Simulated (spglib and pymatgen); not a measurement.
# Y₃Ga₉Pt₂ in Immm

Space group Immm (No. 71); a = 4.2824 Å, b = 9.7124 Å, c = 12.5536 Å, α = 90.00°, β = 90.00°, γ = 90.00°

| atom | site | symmetry | x | y | z |
|---|---|---|---|---|---|
| Y | 2a | mmm | 0.0000 | 0.0000 | 0.0000 |
| Y | 4i | mm2 | 0.0000 | 0.0000 | 0.3046 |
| Ga | 2d | mmm | 0.0000 | 0.5000 | 0.0000 |
| Ga | 8l | m.. | 0.0000 | 0.3690 | 0.3435 |
| Ga | 8l | m.. | 0.0000 | 0.2822 | 0.1381 |
| Pt | 4h | m2m | 0.0000 | 0.1933 | 0.5000 |

Task: Expand the sites to the full conventional cell.

Result: 28 atoms, in fractional coordinates:

| atom | x | y | z |
|---|---|---|---|
| Y | 0.0000 | 0.0000 | 0.0000 |
| Y | 0.5000 | 0.5000 | 0.5000 |
| Y | 0.0000 | 0.0000 | 0.3046 |
| Y | 0.0000 | 0.0000 | 0.6954 |
| Y | 0.5000 | 0.5000 | 0.1954 |
| Y | 0.5000 | 0.5000 | 0.8046 |
| Ga | 0.0000 | 0.5000 | 0.0000 |
| Ga | 0.5000 | 0.0000 | 0.5000 |
| Ga | 0.0000 | 0.3690 | 0.3435 |
| Ga | 0.0000 | 0.3690 | 0.6565 |
| Ga | 0.0000 | 0.6310 | 0.3435 |
| Ga | 0.0000 | 0.6310 | 0.6565 |
| Ga | 0.5000 | 0.1310 | 0.1565 |
| Ga | 0.5000 | 0.1310 | 0.8435 |
| Ga | 0.5000 | 0.8690 | 0.1565 |
| Ga | 0.5000 | 0.8690 | 0.8435 |
| Ga | 0.0000 | 0.2822 | 0.1381 |
| Ga | 0.0000 | 0.2822 | 0.8619 |
| Ga | 0.0000 | 0.7178 | 0.1381 |
| Ga | 0.0000 | 0.7178 | 0.8619 |
| Ga | 0.5000 | 0.2178 | 0.3619 |
| Ga | 0.5000 | 0.2178 | 0.6381 |
| Ga | 0.5000 | 0.7822 | 0.3619 |
| Ga | 0.5000 | 0.7822 | 0.6381 |
| Pt | 0.0000 | 0.1933 | 0.5000 |
| Pt | 0.0000 | 0.8067 | 0.5000 |
| Pt | 0.5000 | 0.3067 | 0.0000 |
| Pt | 0.5000 | 0.6933 | 0.0000 |

The structure is the DFT-relaxed one (GGA, GGA+U or r2SCAN) of Materials Project entry mp-1104240. Worked out with spglib and pymatgen to 0.01 Å.
